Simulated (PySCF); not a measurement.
Gas-phase reaction: CuBr + H = Cu + HBr

Method: PySCF energies plus ideal-gas RRHO corrections (1 bar). † marks an energy on the PBE0/def2-TZVP geometry and frequencies. MP2 and CCSD(T) freeze the core. Open shells (unrestricted): H (multiplicity 2), Cu (multiplicity 2); the rest are closed-shell singlets. B3LYP is the form with VWN-RPA correlation. Br, Cu: all electrons, no relativistic terms. MP2 isn't extrapolated to the basis-set limit; its ΔH°(298 K) is -10.2 kJ in def2-SVP and -29.9 kJ in def2-TZVPP. CCSD(T) isn't extrapolated to the basis-set limit; its ΔH°(298 K) is -33.8 kJ in def2-SVP and -50.4 kJ in def2-TZVPP. The harmonic model lacks anharmonicity and excited electronic states, which grow with temperature; levels with a mode under 35 cm⁻¹ are left out. Warning, large T1 diagnostic: CuBr (CCSD(T)/def2-TZVPP†).

ΔH° and ΔS° at 298 K: B3LYP/def2-TZVP† -67 kJ, 2 J/K; CCSD(T)/def2-TZVPP† -50 kJ, 2 J/K; M06-2X/def2-TZVP† -50 kJ, 2 J/K; MP2/def2-SVP† -10 kJ, 2 J/K; PBE/def2-TZVP† -49 kJ, 2 J/K; ωB97M-V/def2-TZVP† -39 kJ, 2 J/K.

Problem. With the heat capacities included, give log10 K (1 bar) at 500, 800, 1000, 1800, 2500 K from B3LYP/def2-TZVP†, CCSD(T)/def2-TZVPP†, M06-2X/def2-TZVP†, MP2/def2-SVP†, PBE/def2-TZVP†, ωB97M-V/def2-TZVP†.

Solution. 
| T (K) | B3LYP/def2-TZVP† | CCSD(T)/def2-TZVPP† | M06-2X/def2-TZVP† | MP2/def2-SVP† | PBE/def2-TZVP† | ωB97M-V/def2-TZVP† |
|---|---|---|---|---|---|---|
| 500 | 7.0 | 5.3 | 5.2 | 1.1 | 5.1 | 4.1 |
| 800 | 4.3 | 3.2 | 3.2 | 0.6 | 3.1 | 2.5 |
| 1000 | 3.4 | 2.5 | 2.5 | 0.4 | 2.4 | 1.9 |
| 1800 | 1.7 | 1.2 | 1.2 | 0.0 | 1.2 | 0.9 |
| 2500 | 1.1 | 0.7 | 0.7 | -0.1 | 0.7 | 0.5 |
